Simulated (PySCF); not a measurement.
Gas-phase reaction: BH2F + F ⇌ BF2 + H2

Energies from PySCF (xtb for GFN2), thermal terms from the rigid-rotor harmonic-oscillator model, ideal gas at 1 bar. † marks an energy on the PBE0/def2-TZVP geometry and frequencies; other levels use their own. CCSD(T) freezes the core. 6-31G* has spherical d functions here. Open shells (unrestricted): F (multiplicity 2, electronic degeneracy 6), BF2 (multiplicity 2); the rest are closed-shell singlets. GFN2 has no spin-polarisation term. Spin-orbit splitting is ignored; it lowers the true energy and changes the entropy of F. B3LYP is the form with VWN-RPA correlation. BH2F: computed as isolated molecules; such fragments, hydroxides, amides, oligomers or adducts are transient or little studied in the gas. CCSD(T) isn't extrapolated to the basis-set limit; its ΔH°(298 K) is -241.6 kJ in def2-SVP and -257.3 kJ in def2-TZVPP. The harmonic model lacks anharmonicity and excited electronic states, which grow with temperature; levels with a mode under 35 cm⁻¹ are left out.

```
level                ΔE electronic, kJ  ΔH°(298 K), kJ  ΔS°(298 K), J/K  ΔG°(1000 K), kJ
-------------------  -----------------  --------------  ---------------  ---------------
B3LYP/6-31G*                      -248            -260               -6             -258
CCSD(T)/def2-TZVPP†               -246            -257               -6             -255
GFN2-xTB                           -87            -102               -5             -100
PBE0/def2-QZVP†                   -256            -267               -6             -264
r2SCAN/def2-TZVP†                 -277            -288               -6             -286
```
ΔH° is lowest at r2SCAN/def2-TZVP† and highest at GFN2-xTB. No reference value is set beside these.
